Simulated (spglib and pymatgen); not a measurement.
```cif
data_Mg2Si4Tb4
_chemical_formula_sum 'Tb4 Mg2 Si4'
_space_group_name_H-M_alt 'P4/mbm'
_space_group_IT_number 127
_space_group_name_Hall '-P 4 2ab'
_cell_length_a 7.19453
_cell_length_b 7.19453
_cell_length_c 4.22238
_cell_angle_alpha 90.000
_cell_angle_beta 90.000
_cell_angle_gamma 90.000
loop_
_atom_site_label
_atom_site_type_symbol
_atom_site_symmetry_multiplicity
_atom_site_Wyckoff_symbol
_atom_site_fract_x
_atom_site_fract_y
_atom_site_fract_z
_atom_site_occupancy
Tb1 Tb 4 h 0.17870 0.32130 0.50000 1
Mg1 Mg 2 a 0.00000 0.00000 0.00000 1
Si1 Si 4 g 0.38299 0.11701 0.00000 1
```

Q: Do the factor-group analysis of the Γ-point phonons.

A: Point group 4/mmm, 10 atoms in the primitive cell, 30 modes. Γ = 2A1g + 2A2g + 2B1g + 2B2g + 2Eg + A1u + 3A2u + 2B1u + 6Eu. Acoustic: A2u + Eu. IR active: 2A2u + 5Eu. Raman active: 2A1g + 2B1g + 2B2g + 2Eg. Silent: 2A2g + A1u + 2B1u. (Labels as in phonopy's character tables, standard setting.)

Coordinates from mp-1205816 of the Materials Project (computed, not measured). (spglib and pymatgen; tolerance 0.01 Å.)
